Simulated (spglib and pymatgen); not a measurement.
Space group I4/mmm (No. 139); a = b = 3.8451 Å, c = 12.9641 Å, α = β = γ = 90.00°

| atom | site | symmetry | x | y | z |
|---|---|---|---|---|---|
| Sr | 4e | 4mm | 0.0000 | 0.0000 | 0.3510 |
| Tc | 2a | 4/mmm | 0.0000 | 0.0000 | 0.0000 |
| O | 4c | mmm. | 0.0000 | 0.5000 | 0.0000 |
| O | 4e | 4mm | 0.0000 | 0.0000 | 0.1626 |

The cell is strained by +2 % along [010]; perpendicular directions and fractional coordinates are kept.

Task: Give the symmetry of the changed crystal and its independent sites.

Result: Orthorhombic, point group mmm (order 8, from 16), Pearson symbol oI14. Sites in one of the equivalent settings:

Space group Immm (No. 71); a = 3.845 Å, b = 3.922 Å, c = 12.964 Å, α = β = γ = 90.00°

```
atom  site  symmetry       x       y       z
----  ----  --------  ------  ------  ------
Sr      4i       mm2  0.0000  0.0000  0.3510
Tc      2a       mmm  0.0000  0.0000  0.0000
O       2b       mmm  0.5000  0.0000  0.0000
O       2d       mmm  0.0000  0.5000  0.0000
O       4i       mm2  0.0000  0.0000  0.1626
```

The structure is the DFT-relaxed one (GGA, GGA+U or r2SCAN) of Materials Project entry mp-1077918. By spglib and pymatgen, symprec 0.01 Å.
